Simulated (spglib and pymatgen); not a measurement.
```
LiMnO2
1.0
   -2.82294     2.82294     4.60966
    2.82294    -2.82294     4.60966
    2.82294     2.82294    -4.60966
Li Mn O
4 4 8
Direct
  0.87500   0.62500   0.25000
  0.37500   0.62500   0.25000
  0.37500   0.62500   0.75000
  0.37500   0.12500   0.75000
  0.87500   0.12500   0.25000
  0.87500   0.12500   0.75000
  0.87500   0.62500   0.75000
  0.37500   0.12500   0.25000
  0.64586   0.37724   0.26862
  0.12724   0.35862   0.23138
  0.10862   0.37724   0.73138
  0.12724   0.89586   0.76862
  0.10414   0.87276   0.23138
  0.62276   0.35414   0.73138
  0.64138   0.87276   0.76862
  0.62276   0.89138   0.26862
```

Question: Give the reciprocal lattice vectors (with 2π) and the volume of the Brillouin zone.

Answer: rows in 1/Å:
```
0.0000  1.1129  0.6815
1.1129  0.0000  0.6815
1.1129  1.1129  0.0000
```

Zone volume 1.688 Å⁻³.

Question: How many irreducible k-points remain of a Γ-centred 6×6×6 mesh, with time reversal?

Answer: 30 of 216.

Coordinates from mp-556415 of the Materials Project (computed, not measured). (spglib and pymatgen; tolerance 0.01 Å.)
